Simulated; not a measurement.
A thermal frame of MgSe (rock salt), cell Mg32Se32, started from the crystal [in the run: it stayed crystalline; mean temperature 1522 K (target 1440 K); density 3.67 g/cm³, volume +15 % from the start crystal's; mean pressure 0.5 GPa against a target of 0], from MD with PBE, large-core Se at 1440 K. Level of theory: r2SCAN (plane waves, PAW).

- plane-wave cutoff = 500 eV
- k-points = Γ only
- Fermi-Dirac width = 0.124 eV
- spin = not polarised; no spin-orbit coupling

A check of the k-sampling: on the last frame of the same run a denser mesh moved the PBE, large-core Se forces by 0.029 eV/Å rms, the static pressure by -0.18 GPa and the free energy by -18 meV/atom.

```xyz
64
Lattice="11.4360 0.0000 0.0000 0.0000 11.4360 0.0000 0.0000 0.0000 11.4360" Properties=species:S:1:pos:R:3:forces:R:3 pbc="T T T"
Mg    0.6460    0.3540    0.1754  -1.062  -0.056   0.431
Mg   -0.4149    3.2902    2.9192   0.732  -0.314  -0.492
Mg    3.5111    0.3705    2.6458  -0.877  -0.387  -0.049
Mg    3.2593    3.1581   -0.3333  -0.701   0.475  -0.069
Se    2.9462    0.4254   -0.5866   1.164  -0.202   0.669
Se    3.1537    3.2525    2.6396   0.262  -0.162   0.557
Se   -0.4785    0.2735    2.6231   0.589   1.066   0.749
Se    0.2409    2.8249   -0.1199  -0.273   0.394  -0.604
Mg   -0.1214    0.4983    5.4444   0.075   0.133  -0.764
Mg   -0.1805    2.6996    8.6107   1.339   0.266   0.343
Mg    2.2925    0.5381    7.9794   1.376  -0.249   0.229
Mg    3.3985    2.4834    5.1289  -0.264   1.034   0.755
Se    2.5595    0.0822    5.2452   0.424   0.614  -0.167
Se    3.3352    2.8802    8.1493  -0.925   1.109  -0.023
Se   -0.1240    0.2335    7.9844  -0.806  -0.538   0.190
Se   -0.2686    3.2018    5.5374   0.416  -0.569   0.491
Mg    0.0034    6.4928   -0.0564   1.153  -0.009   0.004
Mg   -0.3646    9.2838    2.4914   0.281  -1.153   0.562
Mg    3.1878    6.2278    2.8281  -0.432  -0.170  -0.015
Mg    3.5571    9.0695   -0.4402  -0.384  -0.278   0.319
Se    2.6527    6.1205   -0.4466   0.378   0.009  -0.202
Se    3.0137    9.1073    2.4816   0.318  -0.474  -1.121
Se    0.1738    5.7917    2.7253  -0.045  -0.174  -0.302
Se   -0.2345    9.3228   -0.1212   0.730  -0.845  -0.731
Mg   -0.0309    5.7994    5.5339  -0.112   0.059  -0.321
Mg    0.4579    8.8198    8.4051  -1.440  -0.083   0.015
Mg    2.5418    5.7060    8.2535   0.219  -0.460   0.561
Mg    2.9336    8.7324    5.8022  -0.487  -0.414  -0.566
Se    3.4293    5.9139    5.8110  -0.421   0.412  -0.909
Se    2.7958    9.3511    8.2894   1.054  -0.563   0.486
Se   -0.2674    6.2595    8.4835   2.444   0.176   0.018
Se    0.4734    8.2000    5.1409  -0.583   1.889   0.464
Mg    5.6410    0.8362   -0.5417   0.462  -0.273   0.619
Mg    5.9001    3.3946    3.2876  -0.092  -0.271  -1.091
Mg    8.3551    0.2854    2.1675   0.381  -0.159   0.947
Mg    8.7524    3.3689   -0.1050   0.164  -1.111   0.683
Se    8.3272    0.2481   -0.3125  -0.277   1.528  -0.761
Se    8.5082    2.9827    2.7060   0.175   0.186  -0.252
Se    5.8612    0.7972    2.2099  -0.086  -0.510   0.283
Se    5.9200    3.5513   -0.2627   0.025  -0.375  -0.867
Mg    5.8127    0.2015    6.0597   0.384   0.640  -1.971
Mg    6.2834    3.5308    8.4650  -1.071   0.154   0.066
Mg    8.3607    0.1145    8.4854   0.070   0.386   0.122
Mg    8.6700    2.6050    5.8274   0.097   1.230  -0.199
Se    8.3471    0.2751    5.2617   0.221  -1.523   0.457
Se    8.8479    2.8149    8.7228  -1.371   0.553  -0.559
Se    5.3732    0.1787    8.3630   1.085  -0.344   0.413
Se    6.1904    3.3184    5.8359  -0.592  -0.706  -0.536
Mg    6.2355    6.1773   -0.6171  -0.156   0.422   0.019
Mg    5.7956    9.0363    2.4696   0.180  -0.093  -0.507
Mg    8.7233    5.5135    2.8727   0.489   1.172   0.212
Mg    8.6676    9.2921   -0.1589  -0.202  -0.957   0.102
Se    9.0625    5.8285    0.1519  -1.161   0.320  -1.056
Se    8.5553    8.5911    2.5511   0.045   0.698   0.590
Se    6.1937    5.8855    2.4433  -1.404   0.235   1.087
Se    6.1082    8.8509   -0.1000  -0.721  -0.683  -0.407
Mg    6.0580    6.2054    5.1672   0.241  -0.077   0.591
Mg    6.0168    9.1602    7.4653   0.246  -1.005   1.211
Mg    8.9585    5.4938    8.8263  -1.544   0.463  -0.603
Mg    9.0506    8.9185    5.7302   0.461  -0.652  -0.465
Se    8.9142    6.1210    5.9631  -1.299   0.195  -1.342
Se    8.5508    9.1186    8.2690  -0.109  -0.433  -0.243
Se    6.1512    6.0972    8.0719   0.289   0.310   1.444
Se    5.3341    9.1114    4.9726   0.929   0.145   1.506
```

```yaml
free energy on this k-sampling (the code's own zero, frozen cores included): -237020.6 eV
static pressure (no kinetic part): -1.40 GPa
rms_force_component: 0.700 eV/Å
largest_force: 2.45 eV/Å on atom 31
Kohn-Sham gap at the supercell's Γ point: 1.81 eV
```

Static stress tensor (GPa, compression positive):
```
-0.26   0.01  -0.48
 0.01  -1.15  -0.03
-0.48  -0.03  -2.80
```
